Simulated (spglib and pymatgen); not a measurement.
## H4Pd(NO4)2: one structure

Space group P2₁/c (No. 14); a = 6.424 Å, b = 5.355 Å, c = 10.986 Å, α = γ = 90.00°, β = 108.07°

```tsv
atom	site	symmetry	x	y	z
H	4e	1	0.0960	0.3322	0.4067
H	4e	1	0.2585	0.1046	0.4614
Pd	2b	-1	0.5000	0.5000	0.5000
N	4e	1	0.7553	0.2664	0.2238
O	4e	1	0.6910	0.2837	0.0948
O	4e	1	0.1097	0.9290	0.2202
O	4e	1	0.6820	0.0995	0.2752
O	4e	1	0.2278	0.2799	0.4788
```

Primitive lattice vectors (Å):
```
 6.4241   0.0000   0.0000
 0.0000   5.3554   0.0000
-3.4083   0.0000  10.4441
```

Question: Compute the reciprocal basis b1, b2, b3 (a_i·b_j = 2π δ_ij).

Answer: rows in 1/Å:
```
0.9781  0.0000  0.3192
0.0000  1.1733  0.0000
0.0000  0.0000  0.6016
```

Zone volume 0.6903 Å⁻³.

Question: Reduce the Γ-centred 7×8×5 Monkhorst–Pack mesh by symmetry and time reversal: how many points are left?

Answer: 90 of 280.

The structure is the DFT-relaxed one (GGA, GGA+U or r2SCAN) of Materials Project entry mp-1193008. Worked out with spglib and pymatgen to 0.01 Å.
